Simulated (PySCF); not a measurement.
Bonds broken one at a time in the series Al Cl-NH2. Gas-phase values, no solvent. Strings in code marks are SMILES.

The dipole moment from two functionals at the same geometries (r2SCAN-D4/def2-TZVP), both in PySCF: PBE-D3(BJ)/def2-TZVP and r2SCAN-D4/def2-TZVP. 

```csv
species,r2SCAN-D4/def2-TZVP (D)
whole molecule (`[Cl][Al]([Cl])[Cl]`),0.00
radical fragment (`[Cl]`),0.00
radical fragment (`[Al]([Cl])[Cl]`),1.43
whole molecule (`[Al]([Cl])([Cl])[NH2]`),2.36
radical fragment (`[NH2]`),1.95
radical fragment (`[NH2][Al][NH2]`),0.87
whole molecule (`[NH2][Al]([NH2])[NH2]`),0.00
```

What does PBE-D3(BJ)/def2-TZVP give for each?


- whole molecule (`[Cl][Al]([Cl])[Cl]`): 0.00
- radical fragment (`[Cl]`): 0.00
- radical fragment (`[Al]([Cl])[Cl]`): 1.33
- whole molecule (`[Al]([Cl])([Cl])[NH2]`): 2.33
- radical fragment (`[NH2]`): 1.91
- radical fragment (`[NH2][Al][NH2]`): 0.90
- whole molecule (`[NH2][Al]([NH2])[NH2]`): 0.00
Over these rows, drawn at random from the members with no instability flagged (it was tested for open shells, ions and some series alone), PBE minus r2SCAN-D4: mean -0.02 D, from -0.11 D to +0.03 D.
